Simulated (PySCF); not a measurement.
Gas-phase reaction: Sn2O2 + 6 H + 2 Cl2 → 2 SnH2Cl2 + 2 OH

Energies from PySCF, thermal terms from the rigid-rotor harmonic-oscillator model, ideal gas at 1 bar. † marks an energy on the PBE0/def2-TZVP geometry and frequencies; other levels use their own. MP2 and CCSD(T) freeze the core. Open shells (unrestricted): H (multiplicity 2), OH (multiplicity 2); the rest are closed-shell singlets. Spin-orbit splitting is ignored; it lowers the true energy and changes the entropy of OH. B3LYP is the form with VWN-RPA correlation. Sn: scalar-relativistic def2 core potential, no spin-orbit coupling. Sn2O2, SnH2Cl2: computed as isolated molecules; such fragments, hydroxides, amides, oligomers or adducts are transient or little studied in the gas. MP2 isn't extrapolated to the basis-set limit. CCSD(T) isn't extrapolated to the basis-set limit.

```json
[
 {"level": "B3LYP/def2-TZVP†", "ΔH°(298 K), kJ": "-1324"},
 {"level": "BLYP/def2-TZVP†", "ΔH°(298 K), kJ": "-1225"},
 {"level": "CCSD(T)/def2-SVP†", "ΔH°(298 K), kJ": "…"},
 {"level": "MP2/def2-SVP†", "ΔH°(298 K), kJ": "…"},
 {"level": "PBE/def2-SVP", "ΔH°(298 K), kJ": "…"},
 {"level": "PBE/def2-TZVP†", "ΔH°(298 K), kJ": "-1209"},
 {"level": "PBE0/def2-SVP†", "ΔH°(298 K), kJ": "…"},
 {"level": "LDA/def2-TZVP†", "ΔH°(298 K), kJ": "-1286"},
 {"level": "ωB97M-V/def2-TZVP†", "ΔH°(298 K), kJ": "-1344"}
]
```

Q: Fill in the missing entries.

A: 
- CCSD(T)/def2-SVP†, ΔH°(298 K), kJ: -1371
- MP2/def2-SVP†, ΔH°(298 K), kJ: -1279
- PBE/def2-SVP, ΔH°(298 K), kJ: -1242
- PBE0/def2-SVP†, ΔH°(298 K), kJ: -1370
